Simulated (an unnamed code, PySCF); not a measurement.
Series GeXY, Y = methyl, computed as singlets and as triplets. Gas-phase values, no solvent. One relaxed conformer stands for each flexible species; it need not be the lowest. Strings in code marks are SMILES.

Quantity: adiabatic spin-state energy, in kcal/mol. HF references are unrestricted for open shells and restricted for singlets.

Level 1: B3LYP-D3(BJ)/def2-TZVP (PySCF)
Level 2: PBE-D3(BJ)/def2-TZVP // B3LYP-D3(BJ)/def2-TZVP (PySCF)
Level 3: r2SCAN0/cc-pVTZ // B3LYP-D3(BJ)/def2-TZVP (unnamed code)
Level 4: HF/6-31G* // B3LYP-D3(BJ)/def2-TZVP (PySCF)

| species | level 1 | level 2 | level 3 | level 4 |
|---|---|---|---|---|
| `[CH3][Ge][AlH2]`: multiplicity 3 minus multiplicity 1 | 5.30 | 2.82 | -2.80 | -7.91 |
| `[C-]#[N+][Ge][CH3]`: multiplicity 3 minus multiplicity 1 | 41.7 | 38.5 | 34.1 | 26.0 |
| `[CH3][GeH]`: multiplicity 3 minus multiplicity 1 | 28.5 | 25.7 | 19.6 | 11.3 |
| `[CH3][Ge][Cl]`: multiplicity 3 minus multiplicity 1 | 43.3 | 41.1 | 36.2 | 26.8 |
| `[CH3][Ge][NH2]`: multiplicity 3 minus multiplicity 1 | 46.0 | 43.4 | 39.5 | 30.8 |
| `[CH3][Ge][SiH3]`: multiplicity 3 minus multiplicity 1 | 19.9 | 17.8 | 11.5 | 2.98 |
| `[CH3][Ge][CH]=O`: multiplicity 3 minus multiplicity 1 | 17.6 | 13.7 | 13.1 | 9.10 |
| `[CH3][Ge][F]`: multiplicity 3 minus multiplicity 1 | 47.9 | 45.8 | 41.4 | 32.0 |
